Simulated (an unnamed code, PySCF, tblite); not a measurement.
Bond stretch in GaH, singlet.

Computed with: NEVPT4(SD) = FIC NEVPT4(SD) on CASSCF(4,5)/aug-cc-pVQZ, cores with 3d frozen (unnamed code); RMP2/6-31G* = PySCF with restricted MP2 (frozen core)/6-31G*, spherical d; GFN2-xTB, 300 K electronic temperature (tblite); UCCSD(T) = unnamed code with CCSD(T) on UHF/aug-cc-pVQZ, cores with 3d frozen.

Energies are in mEh, each relative to the lowest point of its own curve near equilibrium.

| R / Å | NEVPT4(SD) | RMP2/6-31G* | GFN2-xTB | UCCSD(T) |
|---|---|---|---|---|
| 1.27 | 56.0 | 55.9 | 69.0 | 56.6 |
| 1.32 | 39.8 | 39.6 | 51.1 | 40.3 |
| 1.43 | 16.2 | 16.0 | 26.0 | 16.6 |
| 1.50 | 7.7 | 7.4 | 16.4 | 7.9 |
| 1.59 | 1.8 | 1.6 | 8.4 | 1.9 |
| 1.63 | 0.6 | 0.5 | 5.9 | 0.6 |
| 1.68 | 0.0 | 0.0 | 3.6 | 0.0 |
| 1.75 | 0.6 | 0.9 | 1.4 | 0.6 |
| 1.81 | 2.2 | 2.7 | 0.4 | 2.2 |
| 1.82 | 2.6 | 3.1 | 0.3 | 2.5 |
| 1.95 | 8.4 | 9.6 | 0.0 | 8.4 |
| 2.08 | 16.1 | 18.2 | 2.4 | 16.1 |
| 2.28 | 29.3 | 33.3 | 10.3 | 29.4 |
| 2.55 | 47.1 | 54.2 | 25.6 | 47.7 |
| 2.75 | 59.2 | 69.0 | 38.8 | 60.4 |
| 2.99 | 71.9 | 85.3 | 55.3 | 74.0 |
| 3.35 | 86.7 | 106.3 | 79.7 | 90.2 |
| 3.69 | 96.1 | 122.2 | 100.4 | 100.3 |
| 4.13 | 102.8 | 137.1 | — | 106.2 |
| 4.57 | — | 145.6 | — | 108.1 |
| 4.93 | — | 148.1 | — | 108.6 |
| 5.89 | — | 139.0 | — | 109.0 |
| 6.64 | — | 123.1 | — | 109.1 |

At the longest distance, 6.64 Å, RMP2/6-31G* lies highest above its minimum (123.1 mEh) and UCCSD(T) lowest (109.1 mEh).

The RMP2/6-31G* curve passes through a maximum at 4.93 Å and then falls by 25.0 mEh up to the last usable point.

Dashes: no converged value, or the column stops at the first point that the program doubted or that broke a chosen test of continuity, which isn't proof of a fault.

The restricted form behind RMP2/6-31G* keeps the bonding electrons paired and can't separate into open-shell fragments. The unrestricted determinant behind UCCSD(T) is spin-contaminated at 1.27 to 1.50, 2.55 to 6.64 Å (<S²> up to 1.0, against 0.00 for a pure singlet).
